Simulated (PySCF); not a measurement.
Gas-phase reaction: Zn(OH)2 → Zn + 2 OH

Method: PySCF energies plus ideal-gas RRHO corrections (1 bar). † marks an energy on the PBE0/def2-TZVP geometry and frequencies; other levels use their own. MP2 and CCSD(T) freeze the core. 6-31G* has spherical d functions here. Open shells (unrestricted): OH (multiplicity 2); the rest are closed-shell singlets. Spin-orbit splitting is ignored; it lowers the true energy and changes the entropy of OH. B3LYP is the form with VWN-RPA correlation. Zn: all electrons, no relativistic terms. Zn(OH)2: computed as isolated molecules; such fragments, hydroxides, amides, oligomers or adducts are transient or little studied in the gas. MP2 isn't extrapolated to the basis-set limit. CCSD(T) isn't extrapolated to the basis-set limit.

| level | ΔH°(298 K), kJ |
|---|---|
| B3LYP/6-31G* | 647 |
| B3LYP/def2-TZVP† | ___ |
| BLYP/def2-TZVP† | ___ |
| CCSD(T)/def2-TZVPP† | 576 |
| HF/6-31G* | ___ |
| HF/def2-TZVP† | 341 |
| MP2/def2-SVP† | 604 |
| PBE0/def2-QZVP† | 581 |
| PBE0/def2-SVP† | ___ |
| LDA/def2-TZVP† | 741 |

**Question.** Complete the blanks.

**Answer.** 
- B3LYP/def2-TZVP†, ΔH°(298 K), kJ: 542
- BLYP/def2-TZVP†, ΔH°(298 K), kJ: 549
- HF/6-31G*, ΔH°(298 K), kJ: 387
- PBE0/def2-SVP†, ΔH°(298 K), kJ: 570
